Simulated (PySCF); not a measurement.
C2H3ClO2Si, SMILES Cl[SiH]1OC=CO1. The structure is a stationary point at PBE0-D3(BJ)/def2-SVP. This is a generated structure with no PubChem entry under its InChIKey; it may be hypothetical.

Level of theory: PySCF with PBE0-D3(BJ)/def2-SVP.

Harmonic wavenumbers (cm⁻¹): 107, 185, 313, 508, 555, 592, 711, 751, 768, 833, 863, 871, 893, 1098, 1108, 1232, 1343, 1705, 2347, 3274, 3296. Rotational constants (GHz): 5.328, 1.758, 1.576; symmetry number 1.

Work out the zero-point energy and the ideal-gas rigid-rotor harmonic-oscillator thermochemistry at 298.15 K and 1 atm.

ZPE = ½ Σ hcν = ½ × 23354 cm⁻¹ = 139.69 kJ/mol. H − E(el) = 157.20 kJ/mol. Entropy in J/(mol K): translation 168.72, rotation 114.97, vibration 42.67, total 326.36. G − E(el) = 59.89 kJ/mol. Cp = 92.74 J/(mol K). Modes under 150 cm⁻¹ make the vibrational entropy uncertain.
